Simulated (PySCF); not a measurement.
Gas-phase reaction: SiF3OH + O + H2O → SiF(OH)3 + 2 F

Computed with PySCF (xtb for GFN2) and rigid-rotor harmonic-oscillator thermochemistry at 1 bar. † marks an energy on the PBE0/def2-TZVP geometry and frequencies; other levels use their own. MP2 and CCSD(T) freeze the core. 6-31G* has spherical d functions here. Open shells (unrestricted): O (multiplicity 3), F (multiplicity 2); the rest are closed-shell singlets. GFN2 has no spin-polarisation term. Spin-orbit splitting is ignored; it lowers the true energy and changes the entropy of O, F. B3LYP is the form with VWN-RPA correlation. SiF3OH, SiF(OH)3: computed as isolated molecules; such fragments, hydroxides, amides, oligomers or adducts are transient or little studied in the gas. MP2 isn't extrapolated to the basis-set limit. CCSD(T) isn't extrapolated to the basis-set limit. Warning, point group unlike the PBE0 one: SiF(OH)3 (B3LYP/6-31G*, PBE/def2-SVP).

```json
[
 {"level": "B3LYP/6-31G*", "ΔH°(298 K), kJ": "285"},
 {"level": "CCSD(T)/def2-SVP†", "ΔH°(298 K), kJ": "260"},
 {"level": "CCSD(T)/def2-TZVPP†", "ΔH°(298 K), kJ": "___"},
 {"level": "GFN2-xTB", "ΔH°(298 K), kJ": "-166"},
 {"level": "M06-2X/def2-TZVP†", "ΔH°(298 K), kJ": "270"},
 {"level": "MP2/def2-TZVPP†", "ΔH°(298 K), kJ": "___"},
 {"level": "PBE/def2-SVP", "ΔH°(298 K), kJ": "___"},
 {"level": "LDA/def2-TZVP†", "ΔH°(298 K), kJ": "___"}
]
```

Task: Some entries are withheld; supply them.

Result: 
- CCSD(T)/def2-TZVPP†, ΔH°(298 K), kJ: 282
- MP2/def2-TZVPP†, ΔH°(298 K), kJ: 300
- PBE/def2-SVP, ΔH°(298 K), kJ: 267
- LDA/def2-TZVP†, ΔH°(298 K), kJ: 304
